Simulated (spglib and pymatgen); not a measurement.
# LiIn(WO4)2 structure problem

The cell below is in an arbitrary setting: basis, origin, orientation and order of atoms are not standard.

```yaml
crystal:
  lattice:
    - [-5.82653, 7.00618, -0.23312]
    - [9.00678, 2.16587, -0.24620]
    - [6.30936, 8.03714, -4.33939]
  atoms:
    - { symbol: In, position: [0.58097, 0.61112, 0.51309] }
    - { symbol: In, position: [0.41513, 0.11360, 0.34477] }
    - { symbol: Li, position: [0.90599, 0.58618, 0.36305] }
    - { symbol: Li, position: [0.09011, 0.13854, 0.49481] }
    - { symbol: O, position: [0.94723, 0.67212, 0.67446] }
    - { symbol: O, position: [0.58250, 0.57127, 0.91032] }
    - { symbol: O, position: [0.33870, 0.81099, 0.38930] }
    - { symbol: O, position: [0.74997, 0.21502, 0.77130] }
    - { symbol: O, position: [0.90945, 0.63434, 0.96224] }
    - { symbol: O, position: [0.65740, 0.91373, 0.46856] }
    - { symbol: O, position: [0.45804, 0.19789, 0.65924] }
    - { symbol: O, position: [0.84687, 0.31192, 0.38508] }
    - { symbol: O, position: [0.04887, 0.05260, 0.18340] }
    - { symbol: O, position: [0.41360, 0.15345, 0.94754] }
    - { symbol: O, position: [0.73072, 0.98705, 0.10526] }
    - { symbol: O, position: [0.53806, 0.52683, 0.19862] }
    - { symbol: O, position: [0.26538, 0.73767, 0.75260] }
    - { symbol: O, position: [0.14923, 0.41280, 0.47278] }
    - { symbol: O, position: [0.08665, 0.09038, 0.89562] }
    - { symbol: O, position: [0.24613, 0.50970, 0.08656] }
    - { symbol: W, position: [0.90352, 0.09679, 0.85294] }
    - { symbol: W, position: [0.42154, 0.61481, 0.84700] }
    - { symbol: W, position: [0.09258, 0.62793, 0.00492] }
    - { symbol: W, position: [0.57456, 0.10991, 0.01086] }
```

### Question
Reduce this cell to its standard setting and name the space group.

### Answer
Monoclinic, point group 2/m, Pearson symbol mS48; the primitive cell holds 24 atoms. Sites, in one of the equivalent choices of origin:

Space group C2/c (No. 15); a = 9.720 Å, b = 11.813 Å, c = 5.097 Å, α = γ = 90.00°, β = 91.61°

```tsv
atom	site	symmetry	x	y	z
Li	4e	2	0.0000	0.1579	0.2500
In	4e	2	0.0000	0.6671	0.2500
W	8f	1	0.2560	0.4145	0.2530
O	8f	1	0.1450	0.5540	0.0683
O	8f	1	0.1250	0.3197	0.1061
O	8f	1	0.1447	0.0504	0.0569
O	8f	1	0.1219	0.1878	0.6058
```

Coordinates from mp-1190195 of the Materials Project (computed, not measured). Worked out with spglib and pymatgen to 0.01 Å.
